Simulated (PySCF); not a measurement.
Gas-phase reaction: 6 CH3CO (acetyl) → C6H6 + 6 HCHO (formaldehyde)

Energies from PySCF, thermal terms from the rigid-rotor harmonic-oscillator model, ideal gas at 1 bar. 'Table' is the NASA 1993 thermochemical table (part measured, part estimated). † marks an energy on the PBE0/def2-TZVP geometry and frequencies; other levels use their own. 6-31G* has spherical d functions here. Open shells (unrestricted): CH3CO (acetyl) (multiplicity 2); the rest are closed-shell singlets. B3LYP is the form with VWN-RPA correlation. The harmonic model lacks anharmonicity and excited electronic states, which grow with temperature; levels with a mode under 35 cm⁻¹ are left out. Internal rotation in CH3CO (acetyl) is treated as a harmonic vibration of one conformer, which makes the entropy rough. The table's entry may be an old estimate for CH3CO (acetyl) (not checked at source).

| level | ΔH°(298 K), kJ | minus table | ΔG°(800 K), kJ |
|---|---|---|---|
| table | -433.0 | - | -414.0 |
| B3LYP/6-31G* | -451.8 | -18.8 | -416.8 |
| B3LYP/def2-TZVP† | -453.6 | -20.6 | -420.8 |
| HF/6-31G* | -291.3 | 141.7 | -252.1 |
| M06-2X/def2-TZVP† | -503.1 | -70.1 | -470.4 |
| r2SCAN/def2-TZVP† | -394.8 | 38.2 | -362.0 |
| LDA/def2-TZVP† | -473.5 | -40.5 | -440.8 |
| ωB97M-V/def2-TZVP† | -487.5 | -54.5 | -454.7 |
